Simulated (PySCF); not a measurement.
Gas-phase reaction: 2 SnHCl + 3 Cl = SnCl3 + SnH2Cl2

Computed with PySCF and rigid-rotor harmonic-oscillator thermochemistry at 1 bar. † marks an energy on the PBE0/def2-TZVP geometry and frequencies. Open shells (unrestricted): Cl (multiplicity 2, electronic degeneracy 6), SnCl3 (multiplicity 2); the rest are closed-shell singlets. Spin-orbit splitting is ignored; it lowers the true energy and changes the entropy of Cl. Sn: scalar-relativistic def2 core potential, no spin-orbit coupling. SnHCl, SnCl3, SnH2Cl2: computed as isolated molecules; such fragments, hydroxides, amides, oligomers or adducts are transient or little studied in the gas. The harmonic model lacks anharmonicity and excited electronic states, which grow with temperature; levels with a mode under 35 cm⁻¹ are left out. Soft modes under 120 cm⁻¹ make the harmonic entropy rough for SnCl3, SnH2Cl2.

ΔH° and ΔS° at 298 K: BLYP/def2-TZVP† -769 kJ, -387 J/K; HF/def2-TZVP† -643 kJ, -387 J/K; M06-2X/def2-TZVP† -902 kJ, -387 J/K.

With the heat capacities included, give log10 K (1 bar) at 600, 800, 1000, 1600, 2000 K from BLYP/def2-TZVP†, HF/def2-TZVP†, M06-2X/def2-TZVP†.


| T (K) | BLYP/def2-TZVP† | HF/def2-TZVP† | M06-2X/def2-TZVP† |
|---|---|---|---|
| 600 | 46.8 | 35.8 | 58.3 |
| 800 | 30.1 | 21.9 | 38.8 |
| 1000 | 20.1 | 13.5 | 27.0 |
| 1600 | 5.2 | 1.1 | 9.5 |
| 2000 | 0.2 | -3.0 | 3.7 |
